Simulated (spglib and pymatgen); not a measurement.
Space group I4₁/acd, origin choice 1 (No. 142); a = b = 7.496 Å, c = 15.063 Å, α = β = γ = 90.00°

| atom | site | symmetry | x | y | z |
|---|---|---|---|---|---|
| Dy | 8b | 2.22 | 0.0000 | 0.0000 | 0.2500 |
| B | 32g | 1 | 0.1670 | 0.1401 | 0.0822 |
| Ru | 32g | 1 | 0.1156 | 0.3512 | 0.1883 |

How many optical modes are there at Γ, of which symmetry, and which show in IR and Raman spectra?

Point group 4/mmm, 36 atoms in the primitive cell, 108 modes. Γ = 6A1g + 7A2g + 7B1g + 6B2g + 14Eg + 6A1u + 7A2u + 7B1u + 6B2u + 14Eu. Acoustic: A2u + Eu. IR active: 6A2u + 13Eu. Raman active: 6A1g + 7B1g + 6B2g + 14Eg. Silent: 7A2g + 6A1u + 7B1u + 6B2u. (Labels as in phonopy's character tables, standard setting.)

Coordinates from mp-1202990 of the Materials Project (computed, not measured). Analysis: spglib and pymatgen, 0.01 Å.
